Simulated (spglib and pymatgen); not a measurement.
```cif
data_Cl32Li24V4
_chemical_formula_sum 'Li24 V4 Cl32'
_space_group_name_H-M_alt 'Fm-3m'
_space_group_IT_number 225
_space_group_name_Hall '-F 4 2 3'
_cell_length_a 10.21771
_cell_length_b 10.21771
_cell_length_c 10.21771
_cell_angle_alpha 90.000
_cell_angle_beta 90.000
_cell_angle_gamma 90.000
loop_
_atom_site_label
_atom_site_type_symbol
_atom_site_symmetry_multiplicity
_atom_site_Wyckoff_symbol
_atom_site_fract_x
_atom_site_fract_y
_atom_site_fract_z
_atom_site_occupancy
Li1 Li 24 d 0.00000 0.25000 0.25000 1
V1 V 4 a 0.00000 0.00000 0.00000 1
Cl1 Cl 24 e 0.00000 0.00000 0.24273 1
Cl2 Cl 8 c 0.25000 0.25000 0.25000 1
```

Question: Decompose the zone-centre vibrations into irreducible representations and say which are IR or Raman active.

Answer: Point group m-3m, 15 atoms in the primitive cell, 45 modes. Γ = A1g + Eg + T1g + 2T2g + A2u + Eu + 7T1u + 3T2u. Acoustic: T1u. IR active: 6T1u. Raman active: A1g + Eg + 2T2g. Silent: T1g + A2u + Eu + 3T2u. (Labels as in phonopy's character tables, standard setting.)

Structure: Materials Project mp-29250, relaxed with DFT. By spglib and pymatgen, symprec 0.01 Å.
